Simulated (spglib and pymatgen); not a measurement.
Space group P6₃/mmc (No. 194); a = 6.609 Å, b = 6.609 Å, c = 5.234 Å, α = 90.00°, β = 90.00°, γ = 120.00°

```
atom  site  symmetry       x       y       z
----  ----  --------  ------  ------  ------
Lu      6h       mm2  0.1724  0.3448  0.2500
Al      2d      -6m2  0.6667  0.3333  0.2500
```

### Question
Do the factor-group analysis of the Γ-point phonons.

### Answer
Point group 6/mmm, 8 atoms in the primitive cell, 24 modes. Γ = A1g + A2g + 2B1g + E1g + 3E2g + 2A2u + B1u + B2u + 3E1u + E2u. Acoustic: A2u + E1u. IR active: A2u + 2E1u. Raman active: A1g + E1g + 3E2g. Silent: A2g + 2B1g + B1u + B2u + E2u. (Labels as in phonopy's character tables, standard setting.)

The structure is the DFT-relaxed one (GGA, GGA+U or r2SCAN) of Materials Project entry mp-973266. Analysis: spglib and pymatgen, 0.01 Å.
